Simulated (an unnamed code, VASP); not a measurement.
**NiO in two plane-wave programs**

Aim: how closely do two programs agree when they are given the same cell, functional and k mesh? The cell comes out of the VASP series on this material, whose earlier steps may have relaxed, scaled or displaced it; both programs get it as it stands.

Program: the unnamed code. Level of theory: plane waves, with VASP 6.6.1 beside it; relaxation of cell and atoms at LDA, DFT+U. Results are calculated unless marked as measured.

**1. The starting structure**

The structure is cubic, space group Fm-3m (No. 225). Conventional cell: a = 4.060 Å, b = 4.060 Å, c = 4.060 Å, α = 90.00°, β = 90.00°, γ = 90.00°. Ni has 6 O at 2.03 Å nearest. Nearest to O lie 6 Ni at 2.03 Å. Farther neighbours and most contacts between anions are not listed.

Structure file:

```xyz
2
Lattice="0.0000 2.0299 2.0299 2.0299 0.0000 2.0299 2.0299 2.0299 0.0000" Properties=species:S:1:pos:R:3 pbc="T T T"
Ni    0.0000    0.0000    0.0000
O     2.0299    2.0299    2.0299
```

**2. VASP: relaxation of cell and atoms, LDA, DFT+U**

The relaxed volume is the usual yardstick between codes: its relative difference is about their pressure difference at one cell divided by the bulk modulus.

Lines of VASP's logs that name or quote its potential files are left out.

Contents of INCAR:

```
SYSTEM = NiO
PREC = Accurate
ENCUT = 520
EDIFF = 1E-07
NELM = 100
ISMEAR = 0
SIGMA = 0.03
LREAL = .FALSE.
ALGO = Normal
GGA = CA
NBANDS = 16
ISPIN = 2
MAGMOM = 1 0
LDAU = .TRUE.
LDAUTYPE = 2
LDAUL = 2 -1
LDAUU = 6.2 0
LDAUJ = 0 0
LDAUPRINT = 1
LASPH = .TRUE.
LMAXMIX = 4
LORBIT = 11
LWAVE = .FALSE.
LCHARG = .FALSE.
KPAR = 4
IBRION = 2
NSW = 50
ISIF = 3
EDIFFG = -0.002
```

Contents of POSCAR:

```
NiO
1.0
    0.0000000000      2.0298882872      2.0298882872
    2.0298882872      0.0000000000      2.0298882872
    2.0298882872      2.0298882872      0.0000000000
Ni O
1 1
Direct
    0.0000000000      0.0000000000      0.0000000000
    0.5000000000      0.5000000000      0.5000000000
```

Contents of KPOINTS:

```
Automatic mesh
0
Gamma
12 12 12
0 0 0
```

The projector-augmented-wave data sets are Ni and O (LDA family, release 64).

The run is started by

```console
mpirun -np 4 vasp_std
```

Numbers of over 12 decimals in the logs are rounded to 6 here.

The log of the run:

```text
[banner, memory and clock lines left out]
running    4 mpi-ranks, on    1 nodes
 distrk:  each k-point on    1 cores,    4 groups
 distr:  one band on    1 cores,    1 groups

 POSCAR found type information on POSCAR NiO
 POSCAR found :  2 types and       2 ions
 LDA part: xc-table for (Slater(with rela. corr.)+CA(PZ))
 , standard interpolation
 POSCAR, INCAR and KPOINTS ok, starting setup
 FFT: planning ... GRIDC
 FFT: planning ... GRID_SOFT
 FFT: planning ... GRID
 WAVECAR not read
 entering main loop
       N       E                     dE             d eps       ncg     rms          rms(c)
DAV:   1     0.744387844381E+02    0.74439E+02   -0.74265E+03  4936   0.129E+03
DAV:   2    -0.719287892089E+01   -0.81632E+02   -0.72379E+02  5080   0.250E+02
DAV:   3    -0.110709962037E+02   -0.38781E+01   -0.38050E+01  5416   0.583E+01
DAV:   4    -0.110993898400E+02   -0.28394E-01   -0.28386E-01  5632   0.484E+00
DAV:   5    -0.110998367883E+02   -0.44695E-03   -0.44694E-03  5496   0.610E-01    0.179E+01
DAV:   6    -0.114661381209E+02   -0.36630E+00   -0.10047E+01  5344   0.711E+01    0.203E+01
DAV:   7    -0.115087904143E+02   -0.42652E-01   -0.10251E+00  5512   0.245E+01    0.108E+01
DAV:   8    -0.116331866575E+02   -0.12440E+00   -0.12862E-01  5848   0.542E+00    0.627E+00
DAV:   9    -0.116822827769E+02   -0.49096E-01   -0.43597E-02  5760   0.813E+00    0.755E-01
DAV:  10    -0.116864078203E+02   -0.41250E-02   -0.22898E-02  5456   0.260E+00    0.477E-01
DAV:  11    -0.116865797124E+02   -0.17189E-03   -0.24982E-03  5736   0.893E-01    0.158E-01
DAV:  12    -0.116869582138E+02   -0.37850E-03   -0.28133E-04  5672   0.598E-01    0.843E-02
DAV:  13    -0.116870050959E+02   -0.46882E-04   -0.76079E-05  6416   0.146E-01    0.146E-02
DAV:  14    -0.116870085994E+02   -0.35035E-05   -0.14603E-05  6048   0.492E-02    0.224E-03
DAV:  15    -0.116870086402E+02   -0.40844E-07   -0.51193E-07  4656   0.681E-03
   1 F= -.11687009E+02 E0= -.11687009E+02  d E =-.116870E+02  mag=     2.0000
 curvature:   0.00 expect dE= 0.000E+00 dE for cont linesearch  0.000E+00
 trial: gam= 0.00000 g(F)=  0.470E-60 g(S)=  0.192E-05 ort = 0.000E+00 (trialstep = 0.100E+01)
 search vector abs. value=  0.192E-05
 bond charge predicted
       N       E                     dE             d eps       ncg     rms          rms(c)
DAV:   1    -0.116870284808E+02   -0.19881E-04   -0.21127E-04  5072   0.298E-01    0.336E-02
DAV:   2    -0.116870117552E+02    0.16726E-04   -0.30623E-05  5256   0.151E-01    0.231E-02
DAV:   3    -0.116870104932E+02    0.12620E-05   -0.22617E-06  5000   0.247E-02    0.154E-02
DAV:   4    -0.116870103282E+02    0.16500E-06   -0.21981E-07  4336   0.946E-03    0.501E-03
DAV:   5    -0.116870101800E+02    0.14823E-06   -0.68173E-08  2992   0.643E-03    0.206E-03
DAV:   6    -0.116870101668E+02    0.13215E-07   -0.90940E-08  2680   0.425E-03
   2 F= -.11687010E+02 E0= -.11687010E+02  d E =-.152654E-05  mag=     2.0000
 trial-energy change:   -0.000002  1 .order   -0.000001   -0.000002   -0.000000
 step:   1.2493(harm=  1.2493)  dis= 0.00000  next Energy=   -11.687010 (dE=-0.120E-05)
 reached required accuracy - stopping structural energy minimisation
```

OUTCAR, selected parts (step 2):

```text
ion  position               nearest neighbor table
   1  0.000  0.000  0.000-   2 2.03   2 2.03   2 2.03   2 2.03   2 2.03   2 2.03
   2  0.500  0.500  0.500-   1 2.03   1 2.03   1 2.03   1 2.03   1 2.03   1 2.03

  LATTYP: Found a face centered cubic cell.
 ALAT       =     4.0597765744

 Subroutine GETGRP returns: Found 48 space group operations
 (whereof 48 operations were pure point group operations)

The static configuration has the point symmetry O_h .

 Found     72 irreducible k-points:

   k-points           NKPTS =     72   k-points in BZ     NKDIM =     72   number of bands    NBANDS=     16

   dimension x,y,z NGX =    24 NGY =   24 NGZ =   24
   dimension x,y,z NGXF=    48 NGYF=   48 NGZF=   48

   ENCUT  =  520.0 eV  38.22 Ry    6.18 a.u.   5.34  5.34  5.34*2*pi/ulx,y,z

   NELECT =      16.0000    total number of electrons

 k-points in reciprocal lattice and weights: Automatic mesh
   0.00000000  0.00000000  0.00000000       0.001
   0.08333333  0.00000000  0.00000000       0.005
   0.16666667  0.00000000  0.00000000       0.005
   0.25000000  0.00000000  0.00000000       0.005
   0.33333333  0.00000000  0.00000000       0.005
   0.41666667  0.00000000  0.00000000       0.005
   0.50000000  0.00000000  0.00000000       0.002
   0.08333333  0.08333333  0.00000000       0.003
   0.16666667  0.08333333  0.00000000       0.014
[...]
-0.33333333  0.50000000  0.16666667       0.007
  -0.25000000  0.50000000  0.25000000       0.003

atom =   1  type =  1  l = 2

 onsite density matrix

spin component  1

  0.9864 -0.0000 -0.0000  0.0000  0.0000
 -0.0000  0.9864 -0.0000  0.0000  0.0000
 -0.0000 -0.0000  1.0551  0.0000 -0.0000
  0.0000  0.0000  0.0000  0.9864  0.0000
  0.0000  0.0000 -0.0000  0.0000  1.0551

spin component  2

  0.9847 -0.0000  0.0000  0.0000  0.0000
 -0.0000  0.9847  0.0000  0.0000  0.0000
  0.0000  0.0000  0.1803  0.0000 -0.0000
  0.0000  0.0000  0.0000  0.9847 -0.0000
  0.0000  0.0000 -0.0000 -0.0000  0.1803

 occupancies and eigenvectors

  o =  0.1803  v =  0.0000  0.0000  0.0000  0.0000  0.0000  0.0000 -0.0000  0.0122  0.0000  0.9999      0.0000  0.0000  0.0000  0.0000  0.0000  0.0000  0.0000  0.0000  0.0000  0.0000
  o =  0.1803  v =  0.0000  0.0000  0.0000  0.0000  0.0000  0.0000  0.0000 -0.9999  0.0000  0.0122      0.0000  0.0000  0.0000  0.0000  0.0000  0.0000  0.0000  0.0000  0.0000  0.0000
  o =  0.9847  v =  0.0000  0.0000  0.0000  0.0000  0.0000  0.0000  0.9869  0.0000  0.1614 -0.0000      0.0000  0.0000  0.0000  0.0000  0.0000  0.0000  0.0000  0.0000  0.0000  0.0000
  o =  0.9847  v =  0.0000  0.0000  0.0000  0.0000  0.0000  0.0000 -0.1614  0.0000  0.9869 -0.0000      0.0000  0.0000  0.0000  0.0000  0.0000  0.0000  0.0000  0.0000  0.0000  0.0000
  o =  0.9847  v =  0.0000  0.0000  0.0000  0.0000  0.0000  1.0000  0.0000  0.0000  0.0000  0.0000      0.0000  0.0000  0.0000  0.0000  0.0000  0.0000  0.0000  0.0000  0.0000  0.0000
  o =  0.9864  v =  1.0000  0.0000  0.0000  0.0000  0.0000  0.0000  0.0000  0.0000  0.0000  0.0000      0.0000  0.0000  0.0000  0.0000  0.0000  0.0000  0.0000  0.0000  0.0000  0.0000
  o =  0.9864  v =  0.0000  0.6988  0.0000  0.7153 -0.0000  0.0000  0.0000  0.0000  0.0000  0.0000      0.0000  0.0000  0.0000  0.0000  0.0000  0.0000  0.0000  0.0000  0.0000  0.0000
  o =  0.9864  v =  0.0000  0.7153  0.0000 -0.6988 -0.0000  0.0000  0.0000  0.0000  0.0000  0.0000      0.0000  0.0000  0.0000  0.0000  0.0000  0.0000  0.0000  0.0000  0.0000  0.0000
  o =  1.0551  v =  0.0000  0.0000 -0.0010  0.0000  1.0000  0.0000  0.0000  0.0000  0.0000  0.0000      0.0000  0.0000  0.0000  0.0000  0.0000  0.0000  0.0000  0.0000  0.0000  0.0000
  o =  1.0551  v =  0.0000 -0.0000  1.0000  0.0000  0.0010  0.0000  0.0000  0.0000  0.0000  0.0000      0.0000  0.0000  0.0000  0.0000  0.0000  0.0000  0.0000  0.0000  0.0000  0.0000

 average (electrostatic) potential at core
       1 -83.1945       2 -67.8575

 E-fermi :   7.9303

 spin component 1
 k-point     1 :       0.0000    0.0000    0.0000
  band No.  band energies     occupation
    ...
      5       2.6294      1.00000
      6       2.6294      1.00000
      7       5.8659      1.00000
      8       5.8659      1.00000
      9       5.8659      1.00000
     10      11.0425      0.00000
     11      25.8970      0.00000
     12      25.8970      0.00000
     13      25.8970      0.00000
     14      26.8318      0.00000
    ...

 k-point     2 :       0.0833    0.0000    0.0000
  band No.  band energies     occupation
    ...
      5       2.6514      1.00000
      6       2.6514      1.00000
      7       5.4915      1.00000
      8       6.0456      1.00000
      9       6.0456      1.00000
     10      11.5424      0.00000
     11      24.0729      0.00000
     12      25.9122      0.00000
     13      25.9122      0.00000
     14      28.6017      0.00000
    ...

 k-point     3 :       0.1667    0.0000    0.0000
  band No.  band energies     occupation
    ...
      5       2.7531      1.00000
      6       2.7531      1.00000
      7       4.8699      1.00000
      8       6.4759      1.00000
      9       6.4759      1.00000
     10      12.6236      0.00000
     11      22.1472      0.00000
     12      25.6868      0.00000
     13      25.6868      0.00000
     14      29.2781      0.00000
    ...

 k-point     4 :       0.2500    0.0000    0.0000
  band No.  band energies     occupation
    ...
      5       2.9268      1.00000
      6       2.9268      1.00000
      7       4.5642      1.00000
      8       6.9731      1.00000
      9       6.9731      1.00000
     10      13.7108      0.00000
     11      20.6546      0.00000
     12      24.9106      0.00000
     13      24.9106      0.00000
     14      29.6188      0.00000
    ...

 k-point     5 :       0.3333    0.0000    0.0000
  band No.  band energies     occupation
    ...
      5       3.1156      1.00000
      6       3.1156      1.00000
      7       4.5504      1.00000
      8       7.4070      1.00000
      9       7.4070      1.00000
     10      14.4048      0.00000
     11      19.7875      0.00000
     12      24.0111      0.00000
     13      24.0111      0.00000
     14      29.5014      0.00000
    ...

 k-point     6 :       0.4167    0.0000    0.0000
  band No.  band energies     occupation
    ...
      5       3.2595      1.00000
      6       3.2595      1.00000
      7       4.6339      1.00000
      8       7.6986      1.00000
      9       7.6986      1.00000
     10      14.5898      0.00000
     11      19.5459      0.00000
     12      23.3709      0.00000
     13      23.3709      0.00000
     14      29.4687      0.00000
    ...

  Total        0.0010269      0.0010269      0.0010269      0.0000000      0.0000000     -0.0000000
  in kB        0.0983182      0.0983182      0.0983182      0.0000000      0.0000000     -0.0000000
  external PRESSURE =       0.0983182 kB  Pullay stress =       0.0000000 kB

  energy-cutoff  :      520.00
  volume of cell :       16.73
      direct lattice vectors                 reciprocal lattice vectors
    -0.000000000  2.030140297  2.030140297    -0.246288397  0.246288397  0.246288397
     2.030140297 -0.000000000  2.030140297     0.246288397 -0.246288397  0.246288397
     2.030140297  2.030140297  0.000000000     0.246288397  0.246288397 -0.246288397

 POSITION                                       TOTAL-FORCE (eV/Angst)
 -----------------------------------------------------------------------------------
     -0.00000      2.03014      2.03014         0.000000      0.000000     -0.000000
      2.03014      2.03014      2.03014        -0.000000     -0.000000      0.000000
 -----------------------------------------------------------------------------------
    total drift:                               -0.000000     -0.000000      0.000000

  FREE ENERGIE OF THE ION-ELECTRON SYSTEM (eV)
  ---------------------------------------------------
  free  energy   TOTEN  =       -11.6870101668 eV

  energy  without entropy=      -11.6870101668  energy(sigma->0) =      -11.68701017

 reached required accuracy - stopping structural energy minimisation

 total charge
# of ion       s       p       d       tot
------------------------------------------
    1        0.376   0.503   8.350   9.229
    2        1.534   3.499   0.000   5.032
--------------------------------------------------
tot          1.910   4.002   8.350  14.261

 magnetization (x)
# of ion       s       p       d       tot
------------------------------------------
    1        0.010   0.016   1.751   1.777
    2        0.022   0.196   0.000   0.218
--------------------------------------------------
tot          0.032   0.212   1.751   1.995

[... 6 further parts left out ...]
```

The cell holds one magnetic atom, so no antiferromagnetic order fits into it.

(Part 1 of 2 ends here.)

[Lines on the potential files, build, host, timing and source positions are cut from VASP's logs without a mark.]

[Logs are printed without paths, hosts, clocks, repeated set-up lines and the standing remarks that a program may print on its own settings, such as how far it seeks lower states.]

[Hosts, paths, dates, database ids (printed as entryN), source tags and the programs' standing remarks are cut or masked in the printed files.]
